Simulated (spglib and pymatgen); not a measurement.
Simulated powder pattern, Cu Kα1, λ = 1.54056 Å (kinematic, ideal powder, no thermal factors, no anomalous dispersion; the 14 strongest lines at most, above 1 %, up to 2θ = 90°):

```
2θ (°)  I/Imax (%)
------  ----------
28.99           11
33.43           40
37.92          100
38.25           74
40.91           33
43.57           16
44.54           17
45.11           57
47.04           32
48.49           13
57.91           11
60.07           11
68.93           30
81.87           15
```

### Question
To which candidate does the pattern belong?
A. ZnS, P3m1 (No. 156), a = b = 3.8077 Å, c = 43.5985 Å, α = β = 90.00°, γ = 120.00°
B. PrZn11, I4₁/amd, origin choice 1 (No. 141), a = b = 10.5151 Å, c = 6.7622 Å, α = β = γ = 90.00°
C. ZnS, P3m1 (No. 156), a = b = 3.8083 Å, c = 43.6251 Å, α = β = 90.00°, γ = 120.00°
D. ZnS, P3m1 (No. 156), a = b = 3.8087 Å, c = 43.5887 Å, α = β = 90.00°, γ = 120.00°

### Answer
B, PrZn11, I4₁/amd, origin choice 1 (No. 141), a = b = 10.5151 Å, c = 6.7622 Å, α = β = γ = 90.00°

Other candidates: ZnS, DFT-relaxed, Materials Project mp-556161; ZnS, DFT-relaxed, Materials Project mp-556392; ZnS, DFT-relaxed, Materials Project mp-556815.

The structure is the DFT-relaxed one (GGA, GGA+U or r2SCAN) of Materials Project entry mp-568148. Worked out with spglib and pymatgen to 0.01 Å.
